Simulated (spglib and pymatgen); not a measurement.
Total pair distribution g(r) of the ideal crystal, all pairs weighted alike, broadened by a Gaussian of σ = 0.08 Å:

| r (Å) | g(r) |
|---|---|
| 2.2 | 0.00 |
| 2.3 | 0.03 |
| 2.4 | 0.29 |
| 2.5 | 0.64 |
| 2.6 | 0.30 |
| 2.7 | 0.03 |
| 2.8 | 0.01 |
| 2.9 | 0.39 |
| 3.0 | 2.55 |
| 3.1 | 5.06 |
| 3.2 | 4.05 |
| 3.3 | 1.13 |
| 3.4 | 0.57 |
| 3.5 | 2.18 |
| 3.6 | 2.03 |
| 3.7 | 0.42 |
| 3.8 | 0.31 |
| 3.9 | 1.09 |
| 4.0 | 0.98 |
| 4.1 | 0.23 |
| 4.2 | 0.41 |
| 4.3 | 1.60 |
| 4.4 | 1.49 |
| 4.5 | 0.32 |
| 4.6 | 0.07 |
| 4.7 | 0.43 |
| 4.8 | 0.69 |
| 4.9 | 0.31 |
| 5.0 | 0.36 |
| 5.1 | 0.62 |
| 5.2 | 0.94 |
| 5.3 | 1.40 |
| 5.4 | 1.07 |
| 5.5 | 0.36 |
| 5.6 | 0.36 |
| 5.7 | 1.19 |
| 5.8 | 3.33 |
| 5.9 | 2.85 |
| 6.0 | 0.94 |

**Question.** To which candidate does the pair distribution belong?
(A) PrCoGe3, I4mm (No. 107), a = b = 4.3083 Å, c = 9.8414 Å, α = β = γ = 90.00°
(B) PrInPt4, F-43m (No. 216), a = b = c = 7.6787 Å, α = β = γ = 90.00°
(C) PrIn2Ir, Cmcm (No. 63), a = 4.4123 Å, b = 10.4731 Å, c = 8.0007 Å, α = β = γ = 90.00°
(D) Pr2InGe2, P4/mbm (No. 127), a = b = 7.6260 Å, c = 4.3673 Å, α = β = γ = 90.00°

**Answer.** D, Pr2InGe2, P4/mbm (No. 127), a = b = 7.6260 Å, c = 4.3673 Å, α = β = γ = 90.00°

Other candidates: PrCoGe3, DFT-relaxed, Materials Project mp-13125; PrIn2Ir, DFT-relaxed, Materials Project mp-1206065; PrInPt4, DFT-relaxed, Materials Project mp-1077228.

Structure: Materials Project mp-20715, relaxed with DFT. Worked out with spglib and pymatgen to 0.01 Å.
